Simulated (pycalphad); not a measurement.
Source of the numbers: pycalphad with the COST 507 light-alloy database (1999); pressure 1 atm. The database dates from 1999; later assessments differ in places, in temperatures and in the compounds included.

Q: How does the equilibrium phase assembly of Mg-0.63Cu-9.48Zn (at.%) change on cooling from 777 °C to 77 °C?

A: 
```json
[
 {"T (°C)": "564.5", "phases above": "liquid", "phases below": "hcp + liquid"},
 {"T (°C)": "399.2", "phases above": "hcp + liquid", "phases below": "hcp + LAVES_C36 + liquid"},
 {"T (°C)": "367.9", "phases above": "hcp + LAVES_C36 + liquid", "phases below": "hcp + liquid + MGZN"},
 {"T (°C)": "358.8", "phases above": "hcp + liquid + MGZN", "phases below": "hcp + MGZN"}
]
```
Changes were sought between steps of 20 K, so a narrower field can be missed.

Database names, with the compositions (at.%) that they take in these runs: LAVES_C36: Zn 51-53 Mg 34 Cu 13-16; MGZN: Zn 48 Mg 48 Cu 3.
